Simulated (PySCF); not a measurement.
Gas-phase reaction: (CH3)2NH + C + 3 H2O → NH + 3 CH3OH

Computed with PySCF (xtb for GFN2) and rigid-rotor harmonic-oscillator thermochemistry at 1 bar. † marks an energy on the PBE0/def2-TZVP geometry and frequencies; other levels use their own. MP2 and CCSD(T) freeze the core. Open shells (unrestricted): C (multiplicity 3, electronic degeneracy 9), NH (multiplicity 3); the rest are closed-shell singlets. GFN2 has no spin-polarisation term. Spin-orbit splitting is ignored; it lowers the true energy and changes the entropy of C. MP2 isn't extrapolated to the basis-set limit; its ΔH°(298 K) is -255.2 kJ in def2-SVP and -213.8 kJ in def2-TZVPP. CCSD(T) isn't extrapolated to the basis-set limit; its ΔH°(298 K) is -262.1 kJ in def2-SVP and -222.2 kJ in def2-TZVPP. The harmonic model lacks anharmonicity and excited electronic states, which grow with temperature; levels with a mode under 35 cm⁻¹ are left out. Internal rotation in (CH3)2NH, CH3OH is treated as a harmonic vibration of one conformer, which makes the entropy rough.

ΔH° and ΔS° at 298 K: CCSD(T)/def2-TZVPP† -222 kJ, -100 J/K; GFN2-xTB -311 kJ, -104 J/K; MP2/def2-TZVPP† -214 kJ, -100 J/K; PBE/def2-TZVP† -276 kJ, -100 J/K.

### Question
With the heat capacities included, give log10 K (1 bar) at 600, 1000, 1200, 1600, 1800 K from CCSD(T)/def2-TZVPP†, GFN2-xTB, MP2/def2-TZVPP†, PBE/def2-TZVP†.

### Answer
| T (K) | CCSD(T)/def2-TZVPP† | GFN2-xTB | MP2/def2-TZVPP† | PBE/def2-TZVP† |
|---|---|---|---|---|
| 600 | 13.9 | 21.4 | 13.2 | 18.6 |
| 1000 | 6.0 | 10.4 | 5.6 | 8.8 |
| 1200 | 4.0 | 7.7 | 3.7 | 6.4 |
| 1600 | 1.6 | 4.3 | 1.3 | 3.4 |
| 1800 | 0.8 | 3.2 | 0.6 | 2.4 |
